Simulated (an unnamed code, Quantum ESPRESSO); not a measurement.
NaWO3 (P1, 5 atoms in the cell) computed with different codes at matched settings

Self-consistent single point, at a second geometry (lattice scaled by 0.98). First geometry:

```
NaWO3
1.0
    3.96959     0.00000     0.00000
    0.00000     3.96959     0.00000
    0.00000     0.00000     3.96959
Na W O
1 1 3
Direct
  0.50322   0.49102   0.50835
  0.98637   0.00474   0.00410
  0.49791   0.01160   0.99268
  0.99860   0.49934   0.99763
  0.01391   0.99330   0.49723
```
Moments meant for the start (each program seeds them in its own way; μB, in the order of the atoms Na W O O O): 0.0 1.0 0.0 0.0 0.0.

Shared settings, as the unnamed code writes them: kpoints.mp_grid.grid = 4 4 4; scf.occupations.method = gaussian; scf.occupations.width = 0.0147 Ry. Potentials and cutoffs stand in the table.

| code | model | ΔF from the first geometry (meV/atom) | pressure (GPa) | largest force (eV/Å) | cutoff |
|---|---|---|---|---|---|
| Quantum ESPRESSO | LDA (PZ), GBRV 1.5 ultrasoft (LDA) pseudopotentials | -47.9 | -5.52 | 1.449 | 40 Ry |
| unnamed code | LDA (PW92), PAW files made with PBE | -55.8 | -6.90 | 1.368 | default |

For Quantum ESPRESSO (by 0.5 GPa) the energy change implies a higher mean pressure, against the two pressures, than for the other programs: a sign of finite-basis (Pulay) stress.

Size of the force on each atom (eV/Å): Sizes of forces hide their directions.

```json
[
 {"code": "Quantum ESPRESSO", "Na1": "0.115", "W2": "1.449", "O3": "0.423", "O4": "0.500", "O5": "0.621"},
 {"code": "unnamed code", "Na1": "0.115", "W2": "1.368", "O3": "0.371", "O4": "0.475", "O5": "0.616"}
]
```

On the unnamed code's run: spin-orbit coupling is off. The starting moments vanished: the run ended non-magnetic. The program warned that a starting moment was not kept.

The spread over the programs that give each value: ΔF from the first geometry within 7.9 meV/atom; pressure within 1.38 GPa; largest force within 0.081 eV/Å.

The unnamed code's pressure is given at a fixed set of plane waves, as the other plane-wave codes print theirs; with its correction for the finite basis it is -6.39 GPa (the shift of 0.52 GPa shows how far the cutoff is from converged). The same LDA comes in different parametrisations, which differ slightly.

The shared mesh is coarse (it stands for a supercell whose shortest vector is 16 Å), so the values are not converged in it.

The starting cell comes from a database of computed structures (which also holds hypothetical and non-ambient phases and stackings), without a prior relaxation at this level. Its atoms were displaced at random from the sites of space group no. 221. For this run, on top of that: lattice scaled by 0.98.

Keys are those of the unnamed code.
